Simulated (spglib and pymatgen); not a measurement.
# Ba3CeRu2O9 structure problem

An unreduced description of a crystal follows.

```xyz
30
Lattice="-13.4360 6.1023 -1.3621 -15.8441 1.4309 1.4639 -0.5681 0.0749 5.9397" Properties=species:S:1:pos:R:3 pbc="T T T"
Ba   -23.8193     6.5596    -0.0828
Ba    -2.2494     0.5453     2.0562
Ba   -14.4752     2.3156     0.8645
Ba   -12.0053     2.9935     4.0896
Ba    -6.3411     2.4037     1.6414
Ba   -18.7233     6.0446     3.4085
Ce   -15.3643     4.5191     3.7491
Ce    -8.6463     1.4679     4.4301
O     -2.3614     0.6026     5.0422
O    -18.4842     5.9074     0.4357
O    -17.0639     4.2482     5.1664
O    -14.9312     2.3332     3.8181
O    -26.6588     6.7090     4.0445
O    -21.4263     6.2295     4.7241
O    -21.1275     6.1901     1.6003
O    -26.3928     6.6739     1.2636
O    -24.0048     6.4542     2.8982
O    -16.7651     4.2088     2.0426
O    -11.6762     3.0559     1.1228
O    -13.6648     4.7899     2.3318
O    -19.6118     3.7202     1.7588
O     -9.0330     2.7731    -0.0418
O     -6.7238     2.5839     4.6000
O     -9.3024     2.8086     2.7741
O    -13.3954     4.7544    -0.4841
O    -19.9139     3.7600     4.9175
Ru   -20.2833     4.9535     0.2756
Ru   -18.0112     3.9216     0.5060
Ru    -9.8772     4.0097     1.2829
Ru   -12.1492     5.0416     1.0526
```

### Question
Reduce this cell to its standard setting and name the space group.

### Answer
Hexagonal, point group 6/mmm, Pearson symbol hP30; the primitive cell holds 30 atoms. Sites, in one of the equivalent choices of origin:

Space group P6₃/mmc (No. 194); a = b = 5.967 Å, c = 14.820 Å, α = β = 90.00°, γ = 120.00°

```
atom  site  symmetry       x       y       z
----  ----  --------  ------  ------  ------
Ba      4f       3m.  0.6667  0.3333  0.0977
Ba      2b      -6m2  0.0000  0.0000  0.2500
Ce      2a      -3m.  0.0000  0.0000  0.0000
Ru      4f       3m.  0.3333  0.6667  0.1655
O      12k       .m.  0.1753  0.3506  0.0877
O       6h       mm2  0.0212  0.5106  0.2500
```

The structure is the DFT-relaxed one (GGA, GGA+U or r2SCAN) of Materials Project entry mp-6301. Analysis: spglib and pymatgen, 0.01 Å.
